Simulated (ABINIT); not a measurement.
A self-consistent single point of BaHfO3 (Pm-3m, 5 atoms in the cell) with ABINIT.

Method: PBEsol, PAW (JTH v2.0 PBE PAW, files made for PBE) (plane waves; ABINIT).

```
CELL_PARAMETERS angstrom
      4.17000     0.00000     0.00000
      0.00000     4.17000     0.00000
      0.00000     0.00000     4.17000
ATOMIC_POSITIONS crystal
  Ba 0.00000 0.00000 0.00000
  Hf 0.50000 0.50000 0.50000
  O  0.50000 0.00000 0.50000
  O  0.00000 0.50000 0.50000
  O  0.50000 0.50000 0.00000
```

Reference input (self-consistent single point, DFT, PBE, plane waves, PAW (JTH v2.0 PBE PAW)): pseudos = [Ba.GGA_PBE-JTH.xml, Hf.GGA_PBE-JTH.xml, O.GGA_PBE-JTH.xml]; ecut = 653 eV; pawecutdg = 1306 eV; pawxcdev = 0; occopt = 3; tsmear = 0.00036749 Ha; ngkpt = 8 8 8; nshiftk = 1; shiftk = 0 0 0; potentials = JTH v2.0 PBE PAW; nband = 27; kptopt = 1. This run's input differs from it in these lines:

```diff
@@ -22,2 +22,3 @@
 pawxcdev 0
+ixc -116133
 occopt 3
```

The program printed (abridged):

```
--- !BeginCycle
solver: {iscf: 17, nstep: 50, nline: 4, wfoptalg: 10, }
tolerances: {tolvrs: 1.00E-10, }
...

     iter   Etot(hartree)      deltaE(h)  residm     nres2
 ETOT  1  -122.66910990836    -1.227E+02 1.478E+00 2.941E+01
 ETOT  2  -124.62449723995    -1.955E+00 7.267E-02 8.999E+00
 ETOT  3  -124.61461687606     9.880E-03 2.159E-02 1.747E+00
 ETOT  4  -124.61194021805     2.677E-03 1.786E-02 3.909E-01
 ETOT  5  -124.61135381040     5.864E-04 7.476E-03 9.163E-03
   [... 5 lines left out ...]
 ETOT 11  -124.61143584773     2.231E-10 8.643E-04 1.232E-08
 ETOT 12  -124.61143584781    -8.660E-11 1.515E-03 1.877E-09
 ETOT 13  -124.61143584782    -4.789E-12 6.440E-04 2.302E-10
 ETOT 14  -124.61143584782    -6.963E-13 1.027E-03 1.359E-11
 At SCF step   14       nres2   =  1.36E-11 < tolvrs=  1.00E-10 =>converged.

 Cartesian components of stress tensor (hartree/bohr^3)
  sigma(1 1)=  6.61767385E-05  sigma(3 2)=  0.00000000E+00
  sigma(2 2)=  6.61767385E-05  sigma(3 1)=  0.00000000E+00
  sigma(3 3)=  6.61767385E-05  sigma(2 1)=  0.00000000E+00

 ----iterations are completed or convergence reached----

 reduced coordinates (array xred) for    5 atoms
       0.000000000000      0.000000000000      0.000000000000
       0.500000000000      0.500000000000      0.500000000000
       0.500000000000      0.000000000000      0.500000000000
       0.000000000000      0.500000000000      0.500000000000
       0.500000000000      0.500000000000      0.000000000000
 cartesian forces (eV/Angstrom) at end:
    1     -0.00000000000000    -0.00000000000000    -0.00000000000000
   [... lines left out ...]
 Fermi (or HOMO) energy (eV) =   1.89596   Average Vxc (eV)= -11.32043
   [... lines left out ...]
'-kT*entropy'       :  6.27190908237205E-16
total_energy        : -1.24611433565209E+02
total_energy_eV     : -3.39084955208779E+03
...

-Cartesian components of stress tensor (GPa)         [Pressure= -1.9470E+00 GPa]
- sigma(1 1)=  1.94698654E+00  sigma(3 2)=  0.00000000E+00
- sigma(2 2)=  1.94698654E+00  sigma(3 1)=  0.00000000E+00
- sigma(3 3)=  1.94698654E+00  sigma(2 1)=  0.00000000E+00

 Calculation completed.
```

The run converged in 14 iterations. Against the reference run the pressure goes from 3.55 to -1.95 GPa and the gap on the mesh goes from 3.603 to 3.494 eV.

The starting cell has typed, rounded lattice constants, without a prior relaxation at this level. Spin-orbit coupling is off. The potentials were made for another functional than the one used.

Cost on one core of a shared machine: roughly 2 min.
